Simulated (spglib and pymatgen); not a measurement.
**Rb2Pd(IBr2)2: one structure**

```
CELL_PARAMETERS angstrom
     -4.26549     4.26549     4.50955
      4.26549    -4.26549     4.50955
      4.26549     4.26549    -4.50955
ATOMIC_POSITIONS crystal
  Rb 0.25000 0.75000 0.50000
  Rb 0.75000 0.25000 0.50000
  Pd 0.00000 0.00000 0.00000
  I  0.33980 0.33980 0.00000
  I  0.66020 0.66020 0.00000
  Br 0.79429 0.20571 0.00000
  Br 0.20571 0.79429 0.00000
  Br 0.20571 0.20571 0.41142
  Br 0.79429 0.79429 0.58858
```

### Question
Compute the reciprocal basis b1, b2, b3 (a_i·b_j = 2π δ_ij).

### Answer
rows in 1/Å:
```
0.0000  0.7365  0.6967
0.7365  0.0000  0.6967
0.7365  0.7365  0.0000
```

Zone volume 0.7558 Å⁻³.

### Question
How many irreducible k-points remain of a Γ-centred 7×7×7 mesh, with time reversal?

### Answer
40 of 343.

### Question
Give a standard band path and its points in this reciprocal basis.

### Answer
One answer among several that fit: the path of Hinuma et al. (seekpath, lattice type tI2): Γ–X, X–P, P–N, N–Γ, Γ–M, M–S, S_0–Γ, X–R, G–M.

| point | k1 | k2 | k3 |
|---|---|---|---|
| Γ | 0.0000 | 0.0000 | 0.0000 |
| X | 0.0000 | 0.0000 | 0.5000 |
| P | 0.2500 | 0.2500 | 0.2500 |
| N | 0.0000 | 0.5000 | 0.0000 |
| M | 0.5000 | 0.5000 | -0.5000 |
| S | 0.4737 | 0.5263 | -0.4737 |
| S_0 | -0.4737 | 0.4737 | 0.4737 |
| R | -0.4473 | 0.4473 | 0.5000 |
| G | 0.5000 | 0.5000 | -0.4473 |

Structure: Materials Project mp-567948, relaxed with DFT. By spglib and pymatgen, symprec 0.01 Å.
